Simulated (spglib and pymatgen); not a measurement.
# Ho₅Pt₃ structure problem

Ho$_{5}$Pt$_{3}$: hexagonal, a = 8.4233 Å, b = 8.4233 Å, c = 6.1516 Å, α = 90.00°, β = 90.00°, γ = 120.00°.

Task: Give the spacings of the planes (-1 1 1) and (2 -1 0) and the angle between them.

Result: d(-1 1 1) = 4.703 Å, d(2 -1 0) = 4.212 Å, angle between normals 123.9°; both lie in the zone [1 2 -1].

Task: Give the spacings of the planes (232) and (-1 1 3) and the angle between them.

Result: d(232) = 1.470 Å, d(-1 1 3) = 1.974 Å, angle between normals 60.8°; both lie in the zone [7 -8 5].

Task: Compute d for (-1 2 1) and (3 -2 3) and their interplanar angle.

Result: d(-1 2 1) = 3.475 Å, d(3 -2 3) = 1.645 Å, angle between normals 82.5°; both lie in the zone [4 3 -2].

The structure is the DFT-relaxed one (GGA, GGA+U or r2SCAN) of Materials Project entry mp-1189141. By spglib and pymatgen, symprec 0.01 Å.
